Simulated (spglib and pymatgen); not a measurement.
# Nb₄CoP in P4/mcc

Space group P4/mcc (No. 124); a = b = 6.1536 Å, c = 5.0321 Å, α = β = γ = 90.00°

| atom | site | symmetry | x | y | z |
|---|---|---|---|---|---|
| Nb | 8m | m.. | 0.1593 | 0.3347 | 0.0000 |
| Co | 2a | 422 | 0.0000 | 0.0000 | 0.2500 |
| P | 2c | 422 | 0.5000 | 0.5000 | 0.2500 |

**Question.** Describe the stacking of atomic layers parallel to (001) and the surface mesh of an ideal cut.

**Answer.** Surface mesh 6.154 Å × 6.154 Å, angle 90.0°, area 37.87 Å². The stacking repeats (up to a lateral shift) every 5.032 Å. Layers (atoms within 0.1 Å grouped), per mesh:

| layer | height (Å) | atoms | gap to next (Å) |
|---|---|---|---|
| 1 | 0.00 | Nb4 | 1.26 |
| 2 | 1.26 | Co P | 1.26 |
| 3 | 2.52 | Nb4 | 1.26 |
| 4 | 3.77 | Co P | 1.26 |

Coordinates from mp-21447 of the Materials Project (computed, not measured). Analysis: spglib and pymatgen, 0.01 Å.
